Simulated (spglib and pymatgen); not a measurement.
# BaBPF₁₀: one structure

Space group P-62m (No. 189); a = 10.546 Å, b = 10.546 Å, c = 6.307 Å, α = 90.00°, β = 90.00°, γ = 120.00°

```
atom  site  symmetry       x       y       z
----  ----  --------  ------  ------  ------
Ba      1b      -62m  0.0000  0.0000  0.5000
Ba      2c      -6..  0.3333  0.6667  0.0000
B       3f       m2m  0.2477  0.2477  0.0000
P       3g       m2m  0.5610  0.5610  0.5000
F       3g       m2m  0.4084  0.4084  0.5000
F       3g       m2m  0.7158  0.7158  0.5000
F      12l         1  0.1276  0.5014  0.3154
F       6i       ..m  0.1710  0.1710  0.1831
F       6j       m..  0.2627  0.3891  0.0000
```

Problem. Which reflections appear in the electron diffraction pattern down [110]?

Solution. one of each Friedel pair, out to 0.49 1/Å (kinematic intensities, thin crystal, no double diffraction; above 0.5 % of the strongest):

```
hkl      g (1/Å)  d (Å)  I (%)
-------  -------  -----  -----
1 -1 1     0.193  5.190    9.9
1 -1 -1    0.193  5.190    9.9
2 -2 0     0.219  4.566     11
2 -2 1     0.270  3.699     84
2 -2 -1    0.270  3.699     84
002        0.317  3.154    100
3 -3 0     0.328  3.044     32
3 -3 1     0.365  2.742    1.2
3 -3 -1    0.365  2.742    1.2
3 -3 2     0.457  2.190     54
3 -3 -2    0.457  2.190     54
4 -4 1     0.466  2.147     12
4 -4 -1    0.466  2.147     12
003        0.476  2.102    5.3
1 -1 3     0.488  2.049     20
1 -1 -3    0.488  2.049     20
```

The structure is the DFT-relaxed one (GGA, GGA+U or r2SCAN) of Materials Project entry mp-1199844. By spglib and pymatgen, symprec 0.01 Å.
